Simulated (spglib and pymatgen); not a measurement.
# GdMgIn in P-62m

Space group P-62m (No. 189); a = 7.559 Å, b = 7.559 Å, c = 4.703 Å, α = 90.00°, β = 90.00°, γ = 120.00°

```tsv
atom	site	symmetry	x	y	z
Gd	3f	m2m	0.0000	0.4347	0.0000
Mg	3g	m2m	0.2413	0.2413	0.5000
In	2d	-6..	0.3333	0.6667	0.5000
In	1a	-62m	0.0000	0.0000	0.0000
```

In a 2×2×2 supercell of the conventional cell, repeated periodically, the In atom at (0.0000, 0.0000, 0.0000) of the first cell is replaced by Sc; no atom relaxes.

Problem. What space group results, and how do the sites split?

Solution. Hexagonal, point group -6m2 (order 12, from 12), Pearson symbol hP72. (No energy is implied.) Sites in one of the equivalent settings:

Space group P-62m (No. 189); a = 15.117 Å, b = 15.117 Å, c = 9.405 Å, α = 90.00°, β = 90.00°, γ = 120.00°

```json
[
 {"atom": "Gd", "site": "3f", "symmetry": "m2m", "x": "0.0000", "y": "0.2173", "z": "0.0000"},
 {"atom": "Gd", "site": "3g", "symmetry": "m2m", "x": "0.7827", "y": "0.7827", "z": "0.5000"},
 {"atom": "Gd", "site": "3f", "symmetry": "m2m", "x": "0.2827", "y": "0.2827", "z": "0.0000"},
 {"atom": "Gd", "site": "3g", "symmetry": "m2m", "x": "0.2827", "y": "0.2827", "z": "0.5000"},
 {"atom": "Gd", "site": "6j", "symmetry": "m..", "x": "0.2173", "y": "0.5000", "z": "0.0000"},
 {"atom": "Gd", "site": "6k", "symmetry": "m..", "x": "0.2173", "y": "0.5000", "z": "0.5000"},
 {"atom": "Mg", "site": "6i", "symmetry": "..m", "x": "0.6207", "y": "0.6207", "z": "0.2500"},
 {"atom": "Mg", "site": "6i", "symmetry": "..m", "x": "0.1207", "y": "0.1207", "z": "0.2500"},
 {"atom": "Mg", "site": "12l", "symmetry": "1", "x": "0.1207", "y": "0.6207", "z": "0.2500"},
 {"atom": "In", "site": "12l", "symmetry": "1", "x": "0.1667", "y": "0.3333", "z": "0.2500"},
 {"atom": "In", "site": "4h", "symmetry": "3..", "x": "0.3333", "y": "0.6667", "z": "0.2500"},
 {"atom": "Sc", "site": "1a", "symmetry": "-62m", "x": "0.0000", "y": "0.0000", "z": "0.0000"},
 {"atom": "In", "site": "1b", "symmetry": "-62m", "x": "0.0000", "y": "0.0000", "z": "0.5000"},
 {"atom": "In", "site": "3f", "symmetry": "m2m", "x": "0.0000", "y": "0.5000", "z": "0.0000"},
 {"atom": "In", "site": "3g", "symmetry": "m2m", "x": "0.5000", "y": "0.5000", "z": "0.5000"}
]
```

The structure is the DFT-relaxed one (GGA, GGA+U or r2SCAN) of Materials Project entry mp-1101056. By spglib and pymatgen, symprec 0.01 Å.
